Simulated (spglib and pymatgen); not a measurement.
```
La2BrClO2
1.0
    4.14308     0.00000     0.00000
    0.00000     4.14308     0.00000
    0.00000     0.00000     7.30544
La Br Cl O
2 1 1 2
Direct
  0.00000   0.00000   0.16199
  0.50000   0.50000   0.83048
  0.50000   0.50000   0.37095
  0.00000   0.00000   0.64139
  0.50000   0.00000   0.99759
  0.00000   0.50000   0.99759
```

**Question.** Compute the reciprocal basis b1, b2, b3 (a_i·b_j = 2π δ_ij).

**Answer.** rows in 1/Å:
```
1.5165  0.0000  0.0000
0.0000  1.5165  0.0000
0.0000  0.0000  0.8601
```

Zone volume 1.978 Å⁻³.

**Question.** Reduce the Γ-centred 8×8×6 Monkhorst–Pack mesh by symmetry and time reversal: how many points are left?

**Answer.** 60 of 384.

The structure is the DFT-relaxed one (GGA, GGA+U or r2SCAN) of Materials Project entry mp-1223223. Worked out with spglib and pymatgen to 0.01 Å.
